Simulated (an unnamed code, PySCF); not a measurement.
Caution: the highest occupied level lies above zero, so the state may not be bound. This triplet is an excited state, 1.79 eV above the relaxed singlet at the level frozen-core CCSD(T)/aug-cc-pVTZ // PBE0-D3(BJ)/def2-TZVPD (unnamed code).

## CAlFN, SMILES `[C-]#[N+][Al-][F]` (excited triplet) (charge -1, multiplicity 3)

Method: PBE0-D3(BJ)/def2-TZVPD in PySCF.

```yaml
highest_occupied_spin_orbital: 1.09 eV
total_energy: -434.9538 Ha
cost: roughly 60 core-seconds
```

Bonded distances (Å): C1–N2 1.173, N2–Al3 1.861, Al3–F4 1.701. Bond angles (°): C1–N2–Al3 178.5, N2–Al3–F4 112.5.
Charge -1, spin multiplicity 3.
